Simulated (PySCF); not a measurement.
Gas-phase reaction: GaH₃ + NH₃ + 2 HCl ⇌ GaCl₂NH₂ + 6 H

Computed with PySCF (xtb for GFN2) and rigid-rotor harmonic-oscillator thermochemistry at 1 bar. † marks an energy on the PBE0/def2-TZVP geometry and frequencies; other levels use their own. MP2 and CCSD(T) freeze the core. 6-31G* has spherical d functions here. Open shells (unrestricted): H (multiplicity 2); the rest are closed-shell singlets. GFN2 has no spin-polarisation term. B3LYP is the form with VWN-RPA correlation. Ga: all electrons, no relativistic terms. GaH₃, GaCl₂NH₂: computed as isolated molecules; such fragments, hydroxides, amides, oligomers or adducts are transient or little studied in the gas. MP2 isn't extrapolated to the basis-set limit. CCSD(T) isn't extrapolated to the basis-set limit. Warning, point group unlike the PBE0 one: GaCl₂NH₂ (B3LYP/6-31G*, GFN2-xTB).

```json
[
 {"level": "B3LYP/6-31G*", "ΔH°(298 K), kJ": "1047"},
 {"level": "B3LYP/def2-TZVP†", "ΔH°(298 K), kJ": "1075"},
 {"level": "CCSD(T)/def2-SVP†", "ΔH°(298 K), kJ": "984"},
 {"level": "GFN2-xTB", "ΔH°(298 K), kJ": "[?]"},
 {"level": "HF/def2-TZVP†", "ΔH°(298 K), kJ": "[?]"},
 {"level": "M06-2X/def2-TZVP†", "ΔH°(298 K), kJ": "986"},
 {"level": "MP2/def2-SVP†", "ΔH°(298 K), kJ": "[?]"},
 {"level": "MP2/def2-TZVPP†", "ΔH°(298 K), kJ": "960"},
 {"level": "PBE/def2-TZVP†", "ΔH°(298 K), kJ": "1005"},
 {"level": "PBE0/def2-TZVP", "ΔH°(298 K), kJ": "[?]"},
 {"level": "ωB97X-V/def2-TZVP†", "ΔH°(298 K), kJ": "1030"}
]
```

Task: Complete the blanks.

Result: 
- GFN2-xTB, ΔH°(298 K), kJ: 1187
- HF/def2-TZVP†, ΔH°(298 K), kJ: 746
- MP2/def2-SVP†, ΔH°(298 K), kJ: 897
- PBE0/def2-TZVP, ΔH°(298 K), kJ: 1001
